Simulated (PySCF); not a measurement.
Gas-phase reaction: 2 SiH + C6H6 + 6 H2 = 2 (CH3)3SiH

Computed with PySCF and rigid-rotor harmonic-oscillator thermochemistry at 1 bar. † marks an energy on the PBE0/def2-TZVP geometry and frequencies; other levels use their own. MP2 and CCSD(T) freeze the core. 6-31G* has spherical d functions here. Open shells (unrestricted): SiH (multiplicity 2, electronic degeneracy 4); the rest are closed-shell singlets. Spin-orbit splitting is ignored; it lowers the true energy and changes the entropy of SiH. B3LYP is the form with VWN-RPA correlation. MP2 isn't extrapolated to the basis-set limit; its ΔH°(298 K) is -1088.7 kJ in def2-SVP and -1136.7 kJ in def2-TZVPP. CCSD(T) isn't extrapolated to the basis-set limit. The harmonic model lacks anharmonicity and excited electronic states, which grow with temperature; levels with a mode under 35 cm⁻¹ are left out. Internal rotation in (CH3)3SiH is treated as a harmonic vibration of one conformer, which makes the entropy rough.

ΔH° and ΔS° at 298 K: B3LYP/6-31G* -1045 kJ, -783 J/K; CCSD(T)/def2-SVP† -1056 kJ, -785 J/K; M06-2X/def2-TZVP† -1121 kJ, -785 J/K; MP2/def2-TZVPP† -1137 kJ, -785 J/K.

**Question.** With the heat capacities included, give log10 K (1 bar) at 800, 1000, 1200, 1600, 1800 K from B3LYP/6-31G*, CCSD(T)/def2-SVP†, M06-2X/def2-TZVP†, MP2/def2-TZVPP†.

**Answer.** 
```json
[
 {"T (K)": "800", "B3LYP/6-31G*": "26.4", "CCSD(T)/def2-SVP†": "27.0", "M06-2X/def2-TZVP†": "31.3", "MP2/def2-TZVPP†": "32.3"},
 {"T (K)": "1000", "B3LYP/6-31G*": "12.5", "CCSD(T)/def2-SVP†": "13.1", "M06-2X/def2-TZVP†": "16.5", "MP2/def2-TZVPP†": "17.3"},
 {"T (K)": "1200", "B3LYP/6-31G*": "3.3", "CCSD(T)/def2-SVP†": "3.8", "M06-2X/def2-TZVP†": "6.7", "MP2/def2-TZVPP†": "7.4"},
 {"T (K)": "1600", "B3LYP/6-31G*": "-8.0", "CCSD(T)/def2-SVP†": "-7.6", "M06-2X/def2-TZVP†": "-5.4", "MP2/def2-TZVPP†": "-4.9"},
 {"T (K)": "1800", "B3LYP/6-31G*": "-11.7", "CCSD(T)/def2-SVP†": "-11.3", "M06-2X/def2-TZVP†": "-9.4", "MP2/def2-TZVPP†": "-9.0"}
]
```
